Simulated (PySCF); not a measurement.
Gas-phase reaction: Ga2O + 2 Cl → 2 GaCl + O

Method: PySCF energies (xtb for GFN2) plus ideal-gas RRHO corrections (1 bar). † marks an energy on the PBE0/def2-TZVP geometry and frequencies; other levels use their own. MP2 and CCSD(T) freeze the core. Open shells (unrestricted): Cl (multiplicity 2), O (multiplicity 3); the rest are closed-shell singlets. GFN2 has no spin-polarisation term. Spin-orbit splitting is ignored; it lowers the true energy and changes the entropy of Cl, O. Ga: all electrons, no relativistic terms. MP2 isn't extrapolated to the basis-set limit. CCSD(T) isn't extrapolated to the basis-set limit.

| level | ΔH°(298 K), kJ |
|---|---|
| BLYP/def2-TZVP† | -22 |
| CCSD(T)/def2-SVP† | -24 |
| CCSD(T)/def2-TZVPP† | [?] |
| GFN2-xTB | 317 |
| MP2/def2-TZVPP† | [?] |
| PBE0/def2-QZVP† | [?] |
| ωB97M-V/def2-TZVP† | -54 |

Question: Fill in the missing entries.

Answer: 
- CCSD(T)/def2-TZVPP†, ΔH°(298 K), kJ: -35
- MP2/def2-TZVPP†, ΔH°(298 K), kJ: -18
- PBE0/def2-QZVP†, ΔH°(298 K), kJ: -62
